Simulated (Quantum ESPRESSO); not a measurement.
# MnAgO2: which magnetic order is lowest

A self-consistent run ends on one state, which hangs on the start. Several orders of MnAgO2 are started in Quantum ESPRESSO and their energies compared.

Method: RPBE; plane waves with GBRV 1.5 PBE potentials, no spin-orbit coupling, in Quantum ESPRESSO 7.5.

This is a report of a sequence of runs, with most program output left out.

**1. Starting point**

Symmetry: C2/m, No. 12, monoclinic system. Conventional cell: a = 5.548 Å, b = 2.903 Å, c = 6.349 Å, α = 90.00°, β = 101.93°, γ = 90.00°. Mn has 6 O at 1.94 to 2.24 Å nearest. Nearest to Ag lie 2 O at 2.09 Å. Nearest to O lie 3 Mn at 1.94 to 2.24 Å and 1 Ag at 2.09 Å. Farther neighbours and most contacts between anions are not listed.

Coordinates:

```cif
data_structure
_symmetry_space_group_name_H-M 'P 1'
_symmetry_Int_Tables_number 1
_cell_length_a 3.1309
_cell_length_b 3.1309
_cell_length_c 6.3486
_cell_angle_alpha 100.555
_cell_angle_beta 100.555
_cell_angle_gamma 55.244
_cell_volume 50.02
loop_
_atom_site_label
_atom_site_type_symbol
_atom_site_fract_x
_atom_site_fract_y
_atom_site_fract_z
_atom_site_occupancy
Mn1 Mn 0.50000 0.50000 0.50000 1
Ag2 Ag 0.00000 0.00000 0.00000 1
O3 O 0.10099 0.10099 0.33562 1
O4 O 0.89901 0.89901 0.66438 1
```

The cell comes from Materials Project 2023-11-01, a database of computed structures, and need not be the stable phase.

The settings of this session are cheaper than careful work needs (see the inputs), so it shows what such settings give, not the properties of the crystal.

**2. Run 1 (ferro +)**

The signs are those of the starting moments on the seeded atoms, the atoms that are given a moment.

Contents of pw.in:

```
&CONTROL
  calculation = 'scf'
  prefix = 'pwscf'
  outdir = './tmp'
  pseudo_dir = './pseudo'
  disk_io = 'nowf'
  tprnfor = .true.
  tstress = .true.
/
&SYSTEM
  ibrav = 0
  nat = 4
  ntyp = 3
  ecutwfc = 40
  ecutrho = 280
  nbnd = 34
  input_dft = 'rpbe'
  occupations = 'smearing'
  smearing = 'fd'
  degauss = 0.00183747
  nspin = 2
  starting_magnetization(1) = 0.3
  starting_magnetization(2) = 0
  starting_magnetization(3) = 0
/
&ELECTRONS
  conv_thr = 8d-09
  electron_maxstep = 150
  mixing_beta = 0.3
/
ATOMIC_SPECIES
Mn     54.9380 mn_pbe_v1.5.uspp.F.UPF
Ag    107.8682 ag_pbe_v1.4.uspp.F.UPF
O      15.9990 o_pbe_v1.2.uspp.F.UPF
CELL_PARAMETERS bohr
   5.2421774592   -2.7431139242    0.0000000000
   5.2421774592    2.7431139242    0.0000000000
  -2.4802965501    0.0000000000   11.7379413686
ATOMIC_POSITIONS crystal
Mn      0.5000000000    0.5000000000    0.5000000000
Ag      0.0000000000    0.0000000000    0.0000000000
O       0.1009910600    0.1009910600    0.3356169600
O       0.8990089400    0.8990089400    0.6643830400
K_POINTS automatic
4 4 2 0 0 0
```

Run with:

```bash
OMP_NUM_THREADS=1 mpirun -n 2 pw.x -nk 2 -in pw.in > pw.out
```

The job ended after 18 s (2 MPI ranks of Arm Neoverse V2, shared host; peak memory 0.2 GiB; 35 s of CPU time).

Spin moment in the atom's sphere by atom:

```csv
atom,spin moment in the atom's sphere (μB)
Mn1,3.20
Ag2,0.01
O3,0.06
O4,0.06
```

Numbers from this step:

```
smearing term TS       : 9.60e-4 eV
pressure               : 8.278 GPa
magnetization          : 3.938 μB
absolute magnetization : 3.996 μB
final state            : ferromagnetic
```

Spin density in the ac plane of the conventional cell at fractional y = 0.000, with atoms of Mn and Ag and O within 0.2 Å of it.

Ten even steps from '_' (0.0 e/Å³) to '@' (5.8 e/Å³), each cell a mean:
```
______________________________
______________________________
______________________________
______________________________
______________________________
______________________________
______________....____________
____________::##**..__________
____________++@@##..__________
____________::++::____________
______________________________
______________________________
______________________________
______________________________
______________________________
______________________________
______________________________
```
Columns run along a (5.5 Å), rows up along c (6.3 Å), edges of the conventional cell, whose origin can differ from the input's. Atoms in or near the plane, at fractional coordinates: Mn at (0.50, 0.50), Ag at (0.00, 0.00), O at (0.10, 0.34), O at (0.90, 0.66).

Valence density in the ac plane of the conventional cell at fractional y = 0.000, with atoms of Mn and Ag and O within 0.2 Å of it. It is the smooth field of the valence electrons, not physical close to the nuclei.

Values in e/Å³, 17 rows by 15 columns, each cell a mean:
```
12  7  1  0  0  0  0  0  0  0  0  0  1  5 13
 5  2  0  0  0  0  0  0  0  0  0  0  0  2  5
 1  0  0  0  0  0  0  0  0  0  0  0  0  1  1
 1  0  0  0  0  0  0  0  0  0  0  0  0  1  1
 1  0  0  0  0  0  0  0  0  0  0  0  2  4  4
 1  0  0  0  0  0  0  0  0  0  0  1  4  7  6
 1  0  0  0  0  0  1  3  3  1  0  1  3  4  3
 0  0  0  0  0  1  5 14 14  3  0  0  1  1  1
 0  0  0  0  0  1 11 14 14  3  0  0  0  0  0
 1  2  2  1  0  1  5 11  5  1  0  0  0  0  0
 3  6  5  2  0  0  1  1  1  0  0  0  0  0  1
 4  7  5  1  0  0  0  0  0  0  0  0  0  0  1
 2  3  2  0  0  0  0  0  0  0  0  0  0  0  1
 1  1  0  0  0  0  0  0  0  0  0  0  0  0  0
 2  1  1  0  0  0  0  0  0  0  0  0  0  0  1
10  6  1  0  0  0  0  0  0  0  0  0  0  2  7
10 10  2  0  0  0  0  0  0  0  0  0  1  5 12
```
Columns run along a (5.5 Å), rows up along c (6.3 Å), edges of the conventional cell, whose origin can differ from the input's. Atoms in or near the plane, at fractional coordinates: Mn at (0.50, 0.50), Ag at (0.00, 0.00), O at (0.10, 0.34), O at (0.90, 0.66).

**3. Run 2, typed as antiferro q=(0,0,1/2) +−**

The cell is doubled to 8 atoms to hold this order. The wavevector q is in fractions of the reciprocal vectors of the crystal's primitive cell, as the cells of these inputs are built from it; moments change sign between cells as cos(2π q·R).

Contents of pw.in:

```
&CONTROL
  calculation = 'scf'
  prefix = 'pwscf'
  outdir = './tmp'
  pseudo_dir = './pseudo'
  disk_io = 'nowf'
  tprnfor = .true.
  tstress = .true.
/
&SYSTEM
  ibrav = 0
  nat = 8
  ntyp = 4
  ecutwfc = 40
  ecutrho = 280
  nbnd = 59
  input_dft = 'rpbe'
  occupations = 'smearing'
  smearing = 'fd'
  degauss = 0.00183747
  nspin = 2
  starting_magnetization(1) = 0.3
  starting_magnetization(2) = -0.3
  starting_magnetization(3) = 0
  starting_magnetization(4) = 0
/
&ELECTRONS
  conv_thr = 1.6d-08
  electron_maxstep = 150
  mixing_beta = 0.3
/
ATOMIC_SPECIES
Mn1    54.9380 mn_pbe_v1.5.uspp.F.UPF
Mn2    54.9380 mn_pbe_v1.5.uspp.F.UPF
Ag    107.8682 ag_pbe_v1.4.uspp.F.UPF
O      15.9990 o_pbe_v1.2.uspp.F.UPF
CELL_PARAMETERS bohr
   5.2421774592   -2.7431139242    0.0000000000
   5.2421774592    2.7431139242    0.0000000000
  -4.9605931002    0.0000000000   23.4758827373
ATOMIC_POSITIONS crystal
Mn1     0.5000000000    0.5000000000    0.2500000000
Mn2     0.5000000000    0.5000000000    0.7500000000
Ag      0.0000000000    0.0000000000    0.0000000000
Ag      0.0000000000    0.0000000000    0.5000000000
O       0.1009910600    0.1009910600    0.1678084800
O       0.1009910600    0.1009910600    0.6678084800
O       0.8990089400    0.8990089400    0.3321915200
O       0.8990089400    0.8990089400    0.8321915200
K_POINTS automatic
4 4 1 0 0 0
```

Elapsed: 50 s, on 2 MPI ranks; peak memory 0.38 GiB.

Spin moment in the atom's sphere by atom:

```csv
atom,spin moment in the atom's sphere (μB)
Mn1,3.21
Mn2,-3.21
Ag3,0.00
Ag4,0.00
O5,0.05
O6,-0.05
O7,0.05
O8,-0.05
```

Read from the output:

* smearing term TS: 6.54e-5 eV
* pressure: 8.243 GPa
* magnetization: 0 μB
* absolute magnetization: 7.915 μB
* final state: antiferromagnetic

Spin density in the ac plane at fractional y = 0.000, with atoms of Ag within 0.2 Å of it.

Ten even steps from '0' (-0.071 e/Å³) to '9' (0.071 e/Å³), each cell a mean:
```
4445544444445445
4444444444444444
3344444444444432
2444444455444610
6544333445433676
4443333444444455
5665444444333344
5568334544444445
2015444554444443
3344444444444444
4444444444444444
4544554444445544
5554455555554554
5555555555555555
6655555555555567
7555555544555389
3455666554566323
5556666555555544
4334555555666655
4431665455555554
7984555445555556
6655555555555555
5555555555555555
5455445555554455
```
Columns run along a (3.1 Å), rows up along c (12.7 Å). Atoms in or near the plane, at fractional coordinates: Ag at (0.00, 0.00), Ag at (0.00, 0.50).

Valence density in the ac plane at fractional y = 0.000, with atoms of Ag within 0.2 Å of it. It is the smooth field of the valence electrons, not physical close to the nuclei.

Ten even steps from '0' (0 e/Å³) to '9' (13 e/Å³), each cell a mean:
```
8852000000001379
1000000000000011
0000000000000010
1000000000012443
0000000000012221
0000000000000000
0001000000000000
1234310000000000
1232100000000000
0000000000000000
3321000000000012
7994100000001389
8852000000001379
1000000000000011
0000000000000010
1000000000012443
0000000000012221
0000000000000000
0001000000000000
1234310000000000
1232100000000000
0000000000000000
3321000000000012
7994100000001389
```
Columns run along a (3.1 Å), rows up along c (12.7 Å). Atoms in or near the plane, at fractional coordinates: Ag at (0.00, 0.00), Ag at (0.00, 0.50).

**4. Start 3: antiferro q=(1/2,1/2,1/2) +−**

The cell is doubled to 8 atoms to hold this order.

Contents of pw.in:

```
&CONTROL
  calculation = 'scf'
  prefix = 'pwscf'
  outdir = './tmp'
  pseudo_dir = './pseudo'
  disk_io = 'nowf'
  tprnfor = .true.
  tstress = .true.
/
&SYSTEM
  ibrav = 0
  nat = 8
  ntyp = 4
  ecutwfc = 40
  ecutrho = 280
  nbnd = 59
  input_dft = 'rpbe'
  occupations = 'smearing'
  smearing = 'fd'
  degauss = 0.00183747
  nspin = 2
  starting_magnetization(1) = 0.3
  starting_magnetization(2) = -0.3
  starting_magnetization(3) = 0
  starting_magnetization(4) = 0
/
&ELECTRONS
  conv_thr = 1.6d-08
  electron_maxstep = 150
  mixing_beta = 0.3
/
ATOMIC_SPECIES
Mn1    54.9380 mn_pbe_v1.5.uspp.F.UPF
Mn2    54.9380 mn_pbe_v1.5.uspp.F.UPF
Ag    107.8682 ag_pbe_v1.4.uspp.F.UPF
O      15.9990 o_pbe_v1.2.uspp.F.UPF
CELL_PARAMETERS bohr
  10.4843549183   -5.4862278484    0.0000000000
  10.4843549183    0.0000000000    0.0000000000
   2.7618809091   -2.7431139242   11.7379413686
ATOMIC_POSITIONS crystal
Mn1     0.7500000000    0.5000000000    0.5000000000
Mn2     0.2500000000    0.5000000000    0.5000000000
Ag      0.0000000000    0.0000000000    0.0000000000
Ag      0.5000000000    0.0000000000    0.0000000000
O       0.8321915200    0.1009910600    0.3356169600
O       0.3321915200    0.1009910600    0.3356169600
O       0.6678084800    0.8990089400    0.6643830400
O       0.1678084800    0.8990089400    0.6643830400
K_POINTS automatic
2 4 2 0 0 0
```

The job ended after 78 s (2 MPI ranks; peak memory 0.43 GiB; 2.6 min of CPU time).

Spin moment in the atom's sphere by atom:

```csv
atom,spin moment in the atom's sphere (μB)
Mn1,3.16
Mn2,-3.16
Ag3,0.00
Ag4,0.00
O5,0.02
O6,-0.02
O7,0.02
O8,-0.02
```

This step gave:

```
smearing term TS       : 6.20e-6 eV
pressure               : 7.425 GPa
magnetization          : 0 μB
absolute magnetization : 7.677 μB
final state            : antiferromagnetic
```

**5. Run 4, typed as antiferro q=(0,1/2,0) +−**

This order needs a doubled cell of 8 atoms.

Contents of pw.in:

```
&CONTROL
  calculation = 'scf'
  prefix = 'pwscf'
  outdir = './tmp'
  pseudo_dir = './pseudo'
  disk_io = 'nowf'
  tprnfor = .true.
  tstress = .true.
/
&SYSTEM
  ibrav = 0
  nat = 8
  ntyp = 4
  ecutwfc = 40
  ecutrho = 280
  nbnd = 59
  input_dft = 'rpbe'
  occupations = 'smearing'
  smearing = 'fd'
  degauss = 0.00183747
  nspin = 2
  starting_magnetization(1) = 0.3
  starting_magnetization(2) = -0.3
  starting_magnetization(3) = 0
  starting_magnetization(4) = 0
/
&ELECTRONS
  conv_thr = 1.6d-08
  electron_maxstep = 150
  mixing_beta = 0.3
/
ATOMIC_SPECIES
Mn1    54.9380 mn_pbe_v1.5.uspp.F.UPF
Mn2    54.9380 mn_pbe_v1.5.uspp.F.UPF
Ag    107.8682 ag_pbe_v1.4.uspp.F.UPF
O      15.9990 o_pbe_v1.2.uspp.F.UPF
CELL_PARAMETERS bohr
   5.2421774592   -2.7431139242    0.0000000000
  10.4843549183    5.4862278484    0.0000000000
  -2.4802965501    0.0000000000   11.7379413686
ATOMIC_POSITIONS crystal
Mn1     0.5000000000    0.2500000000    0.5000000000
Mn2     0.5000000000    0.7500000000    0.5000000000
Ag      0.0000000000    0.0000000000    0.0000000000
Ag      0.0000000000    0.5000000000    0.0000000000
O       0.1009910600    0.0504955300    0.3356169600
O       0.1009910600    0.5504955300    0.3356169600
O       0.8990089400    0.4495044700    0.6643830400
O       0.8990089400    0.9495044700    0.6643830400
K_POINTS automatic
4 2 2 0 0 0
```

Run time: 63 s. Hardware: 2 MPI ranks; peak memory 0.39 GiB; 2.1 min of CPU time.

This step gave:

* smearing term TS: 1.27e-6 eV
* pressure: 6.940 GPa
* magnetization: 0 μB
* absolute magnetization: 7.707 μB
* final state: antiferromagnetic
* largest moment: 3.138 μB

**6. Run 5, typed as no spin polarisation**

Contents of pw.in:

```
&CONTROL
  calculation = 'scf'
  prefix = 'pwscf'
  outdir = './tmp'
  pseudo_dir = './pseudo'
  disk_io = 'nowf'
  tprnfor = .true.
  tstress = .true.
/
&SYSTEM
  ibrav = 0
  nat = 4
  ntyp = 3
  ecutwfc = 40
  ecutrho = 280
  nbnd = 32
  input_dft = 'rpbe'
  occupations = 'smearing'
  smearing = 'fd'
  degauss = 0.00183747
/
&ELECTRONS
  conv_thr = 8d-09
  electron_maxstep = 150
  mixing_beta = 0.3
/
ATOMIC_SPECIES
Mn     54.9380 mn_pbe_v1.5.uspp.F.UPF
Ag    107.8682 ag_pbe_v1.4.uspp.F.UPF
O      15.9990 o_pbe_v1.2.uspp.F.UPF
CELL_PARAMETERS bohr
   5.2421774592   -2.7431139242    0.0000000000
   5.2421774592    2.7431139242    0.0000000000
  -2.4802965501    0.0000000000   11.7379413686
ATOMIC_POSITIONS crystal
Mn      0.5000000000    0.5000000000    0.5000000000
Ag      0.0000000000    0.0000000000    0.0000000000
O       0.1009910600    0.1009910600    0.3356169600
O       0.8990089400    0.8990089400    0.6643830400
K_POINTS automatic
4 4 2 0 0 0
```

Elapsed: 11 s, on 2 MPI ranks; peak memory 0.18 GiB; 21 s of CPU time.

Numbers from this step:

```yaml
smearing_term_ts: 0.02692 eV
pressure: -3.529 GPa
final_state: non-magnetic (no spin polarisation)
```

**7. Ranking**

An order is kept where moments of 0.15 μB or more survive with the typed signs; meshes match where a doubled cell samples the same k points as the first cell.

Orders:

```csv
start,final state,typed order kept,energy over the lowest (meV a seeded atom),largest site moment (μB),net moment (μB a cell of the first run),mesh matched,CPU time (s)
ferro +,ferromagnetic,yes,93.41,3.205,3.938,yes,34.97
"antiferro q=(0,0,1/2) +-",antiferromagnetic,yes,82.29,3.207,0,yes,100.5
"antiferro q=(1/2,1/2,1/2) +-",antiferromagnetic,yes,64.01,3.161,0,no,156.6
"antiferro q=(0,1/2,0) +-",antiferromagnetic,yes,0,3.138,0,yes,126
no spin polarisation,non-magnetic,-,1591,0,0,yes,21.32
```

**8. Results**

```json
{
 "lowest state found": "antiferromagnetic (from antiferro q=(0,1/2,0) +-)",
 "largest site moment": "3.14 μB",
 "next state with moments": "antiferromagnetic, 64.0 meV a seeded atom higher",
 "state without moments": "1591 meV a seeded atom higher"
}
```

What this shows: Forming the moments gains more than four times the spread of the orders, as local moments do. The k meshes of the cells are not all equivalent, which blurs small differences. This is the lowest of 5 collinear or spinless starts, no proof of the ground state. The pseudopotentials were made with another functional, an inconsistency that can move energies. No Hubbard term acts here. In such compounds local and semilocal functionals without one often delocalise the d electrons, and can shrink or lose moments and miss the size, sign and order of the couplings.

[Logs and program files are shortened in this print: banners, set-up blocks, solver, clock and traceback lines can be left out without a mark of their own.]

[Logs are printed without paths, hosts, clocks, repeated set-up lines and the standing remarks that a program may print on its own settings, such as how far it seeks lower states.]

[Hosts, paths, dates, database ids (printed as entryN), source tags and the programs' standing remarks are cut or masked in the printed files.]

[Where a cell is said to come from a database of computed structures, the database is the Materials Project.]
